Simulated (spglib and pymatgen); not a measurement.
**ErGaRh in Pnma**

Space group Pnma (No. 62); a = 6.7158 Å, b = 4.2563 Å, c = 7.7045 Å, α = β = γ = 90.00°

```
atom  site  symmetry       x       y       z
----  ----  --------  ------  ------  ------
Er      4c       .m.  0.0280  0.7500  0.3136
Ga      4c       .m.  0.3486  0.2500  0.4339
Rh      4c       .m.  0.2340  0.2500  0.1145
```

### Question
What layers does a cut along (010) meet, and what is the surface unit cell?

### Answer
Surface mesh 6.716 Å × 7.704 Å, angle 90.0°, area 51.74 Å². The stacking repeats (up to a lateral shift) every 4.256 Å. Layers (atoms within 0.1 Å grouped), per mesh:

```tsv
layer	height (Å)	atoms	gap to next (Å)
1	0.00	Er2 Ga2 Rh2	2.13
2	2.13	Er2 Ga2 Rh2	2.13
```

The structure is the DFT-relaxed one (GGA, GGA+U or r2SCAN) of Materials Project entry mp-1103035. Analysis: spglib and pymatgen, 0.01 Å.
